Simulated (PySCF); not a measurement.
Members of the series CXY, Y = methyl; each row names its spin state. Gas-phase values, no solvent. One relaxed conformer stands for each flexible species; it need not be the lowest. Strings in code marks are SMILES.

The numbers are results of B3LYP-D3(BJ)/def2-TZVP run with PySCF, not measurements. B3LYP has the VWN-RPA correlation part, as in Gaussian. 

```tsv
species	highest occupied spin orbital (eV)
X = methyl, multiplicity 3 (`C[C]C` (near-degenerate triplet))	-5.05
X = amino, multiplicity 1 (`N[C]C` (lower singlet))	–
X = amino, multiplicity 3 (`N[C]C` (excited triplet))	?
X = silyl, multiplicity 3 (`C[C][SiH3]` (lower triplet))	-6.04
X = boryl, multiplicity 1 (`C[C]B` (lower singlet))	–
X = ethynyl, multiplicity 3 (`C#C[C]C` (lower triplet))	-5.58
X = isocyano, multiplicity 3 (`[C-]#[N+][C]C` (near-degenerate triplet))	-6.13
X = AlH2, multiplicity 3 (`C[C][AlH2]` (lower triplet))	-5.88
```

Q: What belongs in the gaps?

A: 
- X = amino, multiplicity 3 (`N[C]C` (excited triplet)), highest occupied spin orbital (eV): -5.06
